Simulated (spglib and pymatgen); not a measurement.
**GeSb$_{4}$Te$_{7}$ structure problem**

A powder of GeSb4Te7 is trigonal.

Simulated powder pattern, Cu Kα, λ = 1.54184 Å (kinematic, ideal powder, no thermal factors, no anomalous dispersion; the 18 strongest lines at most, above 1 %, up to 2θ = 90°):

| 2θ (°) | I/Imax (%) |
|---|---|
| 7.18 | 4.8 |
| 26.33 | 6.5 |
| 28.05 | 100 |
| 32.50 | 13 |
| 35.12 | 5.8 |
| 37.95 | 27 |
| 42.13 | 40 |
| 44.11 | 17 |
| 51.38 | 18 |
| 51.96 | 5.2 |
| 57.99 | 8.1 |
| 62.64 | 8.7 |
| 68.55 | 15 |
| 69.04 | 13 |
| 73.77 | 6.0 |
| 74.24 | 7.5 |
| 77.01 | 6.6 |
| 78.39 | 5.5 |

### Question
Assign Miller indices and find the cell.

### Answer
Centring P, a = 4.2893 Å, b = 4.2893 Å, c = 24.6378 Å, α = 90.00°, β = 90.00°, γ = 120.00°. Lines: 7.18° (0002), 26.33° (0 1 -1 3)+(1 0 -1 3), 28.05° (0 1 -1 4), 32.50° (0 1 -1 6)+(1 0 -1 6), 35.12° (1 0 -1 7)+(0 1 -1 7), 37.95° (1 0 -1 8)+(0 1 -1 8), 42.13° (1 1 -2 0), 44.11° (1 0 -1 10)+(0 0 0 12), 51.38° (2 0 -2 4), 51.96° (0 0 0 14)+(1 1 -2 8), 57.99° (0 2 -2 8)+(2 0 -2 8), 62.64° (0 2 -2 10)+(1 1 -2 12), 68.55° (1 2 -3 4), 69.04° (1 1 -2 14), 73.77° (0 1 -1 18)+(1 0 -1 18), 74.24° (2 1 -3 8)+(1 2 -3 8), 77.01° (3 0 -3 0), 78.39° (2 1 -3 10)+(1 2 -3 10). The structure behind the pattern has space group P-3m1 (No. 164); the lines alone need not fix it.

Structure: Materials Project mp-29641, relaxed with DFT. Worked out with spglib and pymatgen to 0.01 Å.
